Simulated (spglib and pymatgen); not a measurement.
## MgV₂O₆ in Amm2

Space group Amm2 (No. 38); a = 5.224 Å, b = 5.461 Å, c = 9.888 Å, α = 90.00°, β = 90.00°, γ = 90.00°

```
atom  site  symmetry       x       y       z
----  ----  --------  ------  ------  ------
Mg      2a       mm2  0.0000  0.0000  0.5688
V       2b       mm2  0.5000  0.5000  0.5602
V       2a       mm2  0.0000  0.0000  0.9392
O       8f         1  0.2412  0.2248  0.0027
O       2b       mm2  0.5000  0.5000  0.7228
O       2a       mm2  0.0000  0.0000  0.7702
```

Q: Decompose the zone-centre vibrations into irreducible representations and say which are IR or Raman active.

A: Point group mm2, 9 atoms in the primitive cell, 27 modes. Γ = 8A1 + 3A2 + 8B1 + 8B2. Acoustic: A1 + B1 + B2. IR active: 7A1 + 7B1 + 7B2. Raman active: 7A1 + 3A2 + 7B1 + 7B2. Silent: none. (Labels as in phonopy's character tables, standard setting.)

The structure is the DFT-relaxed one (GGA, GGA+U or r2SCAN) of Materials Project entry mp-1401601. Analysis: spglib and pymatgen, 0.01 Å.
